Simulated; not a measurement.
A model phase of ZrS2 is trigonal.

Simulated powder pattern, Ag Kα, λ = 0.560885 Å (kinematic, ideal powder, no thermal factors, no anomalous dispersion; the 18 strongest lines at most, above 1 %, up to 2θ = 30°):

```csv
2θ (°),I/Imax (%)
4.62,100
10.20,28
11.82,63
12.70,9.1
14.79,24
15.96,23
17.51,22
18.12,20
19.81,13
21.18,12
22.99,6.7
23.78,7.2
25.62,8.9
26.55,5.4
27.61,10
29.05,6.4
29.26,8.9
29.68,7.2
```

Question: What lattice and cell parameters give these lines?

Answer: Centring R, a = 3.6857 Å, b = 3.6857 Å, c = 20.8663 Å, α = 90.00°, β = 90.00°, γ = 120.00°. Lines: 4.62° (0003), 10.20° (1 0 -1 1), 11.82° (1 0 -1 4), 12.70° (0 1 -1 5), 14.79° (1 0 -1 7), 15.96° (0 1 -1 8), 17.51° (1 1 -2 0), 18.12° (1 1 -2 3), 19.81° (0 1 -1 11), 21.18° (0 2 -2 4), 22.99° (0 2 -2 7), 23.78° (2 0 -2 8), 25.62° (1 1 -2 12), 26.55° (2 0 -2 11), 27.61° (2 1 -3 4), 29.05° (2 1 -3 7), 29.26° (1 1 -2 15), 29.68° (1 2 -3 8). The structure behind the pattern has space group R-3m, hexagonal axes (No. 166); the lines alone need not fix it.

Relaxed structure: PBE, not spin-polarised, no dispersion term. This is a model phase: the elements were set into a structure type, and it need not exist. Worked out with spglib and pymatgen to 0.01 Å.
